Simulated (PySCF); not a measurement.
Gas-phase reaction: SiF3OH + 2 HF + 2 H2SiO → SiF(OH)3 + 2 SiH2F2

Energies from PySCF (xtb for GFN2), thermal terms from the rigid-rotor harmonic-oscillator model, ideal gas at 1 bar. † marks an energy on the PBE0/def2-TZVP geometry and frequencies; other levels use their own. 6-31G* has spherical d functions here. All species are closed-shell singlets. B3LYP is the form with VWN-RPA correlation. No R ln 2 is added for the mirror-image form of SiF(OH)3. SiF3OH, H2SiO, SiF(OH)3: computed as isolated molecules; such fragments, hydroxides, amides, oligomers or adducts are transient or little studied in the gas. The harmonic model lacks anharmonicity and excited electronic states, which grow with temperature; levels with a mode under 35 cm⁻¹ are left out. Internal rotation in SiF3OH, SiF(OH)3 is treated as a harmonic vibration of one conformer, which makes the entropy rough. Warning, point group unlike the PBE0 one: SiF(OH)3 (B3LYP/6-31G*, PBE/def2-SVP).

| level | ΔE electronic, kJ | ΔH°(298 K), kJ | ΔS°(298 K), J/K | ΔG°(1400 K), kJ |
|---|---|---|---|---|
| B3LYP/6-31G* | -722 | -698 | -269 | -327 |
| GFN2-xTB | -461 | -443 | -283 | -59 |
| HF/def2-TZVP† | -762 | -740 | -281 | -352 |
| PBE/def2-SVP | -674 | -651 | -269 | -281 |
| PBE/def2-TZVP† | -647 | -625 | -281 | -237 |
| PBE0/def2-QZVP† | -693 | -671 | -281 | -283 |
ΔH° is lowest at HF/def2-TZVP† and highest at GFN2-xTB. No reference value is set beside these.
